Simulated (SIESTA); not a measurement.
## How far to go with shifted k-point meshes: Na2S (I4mm, 3 atoms in the cell)

```
CELL_PARAMETERS angstrom
      0.00000     3.26019     3.26019
      3.26019     0.00000     3.26019
      3.26019     3.26019     0.00000
ATOMIC_POSITIONS crystal
  Na 0.25000 0.25000 0.25000
  Na 0.75000 0.75000 0.75000
  S  0.00767 0.00767 0.99233
```

Method of the run: GGA PBE, numerical atomic orbitals DZP, PseudoDojo PBE standard norm-conserving potentials (rewritten from UPF to PSML) (SIESTA 5.4.2).

Base settings: XC.functional = GGA; XC.authors = PBE; potentials = PseudoDojo PBE standard; PAO.BasisSize = DZP; PAO.EnergyShift = 0.01 Ry; MeshCutoff = 300 Ry; kgrid.MonkhorstPack = 7 7 7; OccupationFunction = FD; ElectronicTemperature = 232.09 K; MaxSCFIterations = 150.

Shifted meshes do not hold Γ, so a gap read on them misses any band edge there.

Only quantities that move along the ladder and can be compared are tabulated.

Core times come from one kind of shared machine, to one figure; runs under 30 s give none.

The starting cell has typed, rounded lattice constants, without a prior relaxation at this level. Its lattice was rescaled by up to half a per cent. One atom was moved a little off its site on purpose. Values carry the incompleteness of an atom-centred basis.

Steps (kgrid.MonkhorstPack): 2 2 2 shifted by 0.5 0.5 0.5; 3 3 3 shifted by 0.5 0.5 0.5; 4 4 4 shifted by 0.5 0.5 0.5; 5 5 5 shifted by 0.5 0.5 0.5; 6 6 6 shifted by 0.5 0.5 0.5; 7 7 7 shifted by 0.5 0.5 0.5; 8 8 8 shifted by 0.5 0.5 0.5; 9 9 9 shifted by 0.5 0.5 0.5; 10 10 10 shifted by 0.5 0.5 0.5; 11 11 11 shifted by 0.5 0.5 0.5; 13 13 13 shifted by 0.5 0.5 0.5; 14 14 14 shifted by 0.5 0.5 0.5; 15 15 15 shifted by 0.5 0.5 0.5; 17 17 17 shifted by 0.5 0.5 0.5; 19 19 19 shifted by 0.5 0.5 0.5.

**Question.** What is the coarsest kgrid.MonkhorstPack that holds the forces within 0.005 eV/Å of the last step, with all finer ones?

**Answer.** 4 4 4 shifted by 0.5 0.5 0.5; the step before is off by 0.020 eV/Å.

**Question.** What is the coarsest kgrid.MonkhorstPack that holds the free energy within 2 meV/atom of the last step, with all finer ones?

**Answer.** 3 3 3 shifted by 0.5 0.5 0.5; the step before is off by 2.4 meV/atom.

```csv
kgrid.MonkhorstPack,free energy less the last step's (meV/atom),pressure (GPa),largest difference of a force vector from the last step's (eV/Å),gap on the mesh (eV),core time / last (rough)
2 2 2 shifted by 0.5 0.5 0.5,2.44,0.19,0.020,4.030,–
3 3 3 shifted by 0.5 0.5 0.5,0.96,0.01,0.020,3.371,–
4 4 4 shifted by 0.5 0.5 0.5,0.05,0.02,0.002,3.060,–
5 5 5 shifted by 0.5 0.5 0.5,-0.02,0.02,0.002,2.893,–
6 6 6 shifted by 0.5 0.5 0.5,-0.01,0.02,0.000,2.794,–
7 7 7 shifted by 0.5 0.5 0.5,0.00,0.03,0.000,2.731,–
8 8 8 shifted by 0.5 0.5 0.5,0.00,0.03,0.000,2.689,–
9 9 9 shifted by 0.5 0.5 0.5,0.00,0.03,0.000,2.659,–
10 10 10 shifted by 0.5 0.5 0.5,0.00,0.03,0.000,2.637,–
11 11 11 shifted by 0.5 0.5 0.5,0.00,0.03,0.000,2.621,–
13 13 13 shifted by 0.5 0.5 0.5,0.00,0.03,0.000,2.599,0.6
14 14 14 shifted by 0.5 0.5 0.5,0.00,0.03,0.000,2.591,0.5
15 15 15 shifted by 0.5 0.5 0.5,0.00,0.03,0.000,2.585,0.6
17 17 17 shifted by 0.5 0.5 0.5,0.00,0.03,0.000,2.575,0.7
19 19 19 shifted by 0.5 0.5 0.5,0.00,0.03,0.000,2.568,1
```
